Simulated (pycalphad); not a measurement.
Source of the numbers: pycalphad with the COST 507 light-alloy database (1999); pressure 1 atm. The data set is of 1999 and partly superseded. Phase fractions are per mole of atoms.

Q: Give the equilibrium state of Al-20.4Mg (at.%) at 525 K.

A: FCC_A1, fraction 0.555, with 5.6 Mg at.%; ALMG_BETA, fraction 0.445, with 38.9 Mg at.%.

Q: Give the equilibrium state of Al-20.4Mg (at.%) at 750 K.

A: FCC_A1, fraction 0.651, with 13.8 Mg at.%; LIQUID, fraction 0.349, with 32.7 Mg at.%.

Database names, with the compositions (at.%) that they take in these runs: ALMG_BETA: Al 61 Mg 39. FCC_A1 is fcc.
